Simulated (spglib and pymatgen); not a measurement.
```cif
data_Au9Rb9Sb6
_chemical_formula_sum 'Rb9 Sb6 Au9'
_space_group_name_H-M_alt 'R-3m :H'
_space_group_IT_number 166
_space_group_name_Hall '-R 3 2"'
_cell_length_a 6.53021
_cell_length_b 6.53021
_cell_length_c 21.92964
_cell_angle_alpha 90.000
_cell_angle_beta 90.000
_cell_angle_gamma 120.000
loop_
_atom_site_label
_atom_site_type_symbol
_atom_site_symmetry_multiplicity
_atom_site_Wyckoff_symbol
_atom_site_fract_x
_atom_site_fract_y
_atom_site_fract_z
_atom_site_occupancy
Rb1 Rb 3 b 0.00000 0.00000 0.50000 1
Rb2 Rb 6 c 0.00000 0.00000 0.08062 1
Sb1 Sb 6 c 0.00000 0.00000 0.24724 1
Au1 Au 9 e 0.00000 0.50000 0.00000 1
```

Decompose the zone-centre vibrations into irreducible representations and say which are IR or Raman active.

Point group -3m, 8 atoms in the primitive cell, 24 modes. Γ = 2A1g + 2Eg + A1u + 5A2u + 6Eu. Acoustic: A2u + Eu. IR active: 4A2u + 5Eu. Raman active: 2A1g + 2Eg. Silent: A1u. (Labels as in phonopy's character tables, standard setting.)

Coordinates from mp-9274 of the Materials Project (computed, not measured). By spglib and pymatgen, symprec 0.01 Å.
